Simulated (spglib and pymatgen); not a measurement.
Given:

```xyz
8
Lattice="3.7272 0.0000 0.0000 -1.8636 3.2278 0.0000 0.0000 0.0000 16.2735" Properties=species:S:1:pos:R:3 pbc="T T T"
Ga     0.0000     2.1519     5.2521
Ga     1.8636     1.0759    11.0214
Ga     1.8636     1.0759    13.4945
Ga     0.0000     2.1519     2.7790
Se     1.8636     1.0759     6.4603
Se     0.0000     2.1519     9.8132
S      0.0000     2.1519    14.5264
S      1.8636     1.0759     1.7471
```

Task: Determine the space group and list the independent atoms.

Result: Trigonal, point group -3m, Pearson symbol hP8; the primitive cell holds 8 atoms. Sites, in one of the equivalent choices of origin:

Space group P-3m1 (No. 164); a = 3.727 Å, b = 3.727 Å, c = 16.273 Å, α = 90.00°, β = 90.00°, γ = 120.00°

| atom | site | symmetry | x | y | z |
|---|---|---|---|---|---|
| Ga | 2d | 3m. | 0.3333 | 0.6667 | 0.3227 |
| Ga | 2d | 3m. | 0.3333 | 0.6667 | 0.1708 |
| Se | 2d | 3m. | 0.6667 | 0.3333 | 0.3970 |
| S | 2d | 3m. | 0.6667 | 0.3333 | 0.1074 |

The structure is the DFT-relaxed one (GGA, GGA+U or r2SCAN) of Materials Project entry mp-1224822. (spglib and pymatgen; tolerance 0.01 Å.)
